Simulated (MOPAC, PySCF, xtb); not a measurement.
The same groups moved round the core (butadiene amino+boryl). Gas-phase values, no solvent. One relaxed conformer stands for each flexible species; it need not be the lowest. Strings in code marks are SMILES.

Quantity: electronic energy of isomers of C4H8BN relative to `B/C=C(\N)C=C`, in eV. Semi-empirical values (MOPAC) are differences of heats of formation.

Level 1: PBE-D3(BJ)/def2-TZVP // PBE0-D4/def2-TZVP (PySCF)
Level 2: PBE/6-31G* // PBE0-D4/def2-TZVP (PySCF)
Level 3: GFN2-xTB (xtb)
Level 4: PM7 // PBE0-D4/def2-TZVP (MOPAC)

```csv
species,level 1,level 2,level 3,level 4
`B/C=C/C(=C)N`,0.276,0.282,0.184,0.159
`B/C(C=C)=C/N`,0.041,0.041,0.116,-0.187
`B/C=C(/N)C=C`,0.017,0.024,0.033,-0.030
`BC(=C)/C=C\N`,0.46,0.45,0.329,0.141
`B/C(N)=C\C=C`,0.309,0.284,0.157,0.074
`B/C=C/C=C/N`,-0.002,-0.025,-0.016,-0.037
`BC(=C)C(=C)N`,0.51,0.51,0.380,0.128
`BC(=C)/C=C/N`,0.426,0.401,0.301,-0.016
`B/C(N)=C/C=C`,0.247,0.236,0.155,0.097
`B/C=C\C=C/N`,0.183,0.167,0.127,0.041
`B/C(C=C)=C\N`,0.106,0.082,0.094,-0.157
`B/C=C/C=C\N`,0.055,0.042,0.035,0.002
```
